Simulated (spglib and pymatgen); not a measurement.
## Ca(NiGe)₂: a form to analyse

Ca(NiGe)2: tetragonal, a = 4.0529 Å, b = 4.0529 Å, c = 9.9771 Å, α = 90.00°, β = 90.00°, γ = 90.00°.

Task: Compute d for (0 3 -2) and (1 3 -2) and their interplanar angle.

Result: d(0 3 -2) = 1.304 Å, d(1 3 -2) = 1.241 Å, angle between normals 17.8°; both lie in the zone [0 -2 -3].

Task: Give the spacings of the planes (2 1 -2) and (2 -2 3) and the angle between them.

Result: d(2 1 -2) = 1.704 Å, d(2 -2 3) = 1.316 Å, angle between normals 82.1°; both lie in the zone [-1 -10 -6].

Task: Compute d for (3 -1 -2) and (-1 -1 3) and their interplanar angle.

Result: d(3 -1 -2) = 1.241 Å, d(-1 -1 3) = 2.171 Å, angle between normals 119.4°; both lie in the zone [-5 -7 -4].

Structure: Materials Project mp-2949, relaxed with DFT. By spglib and pymatgen, symprec 0.01 Å.
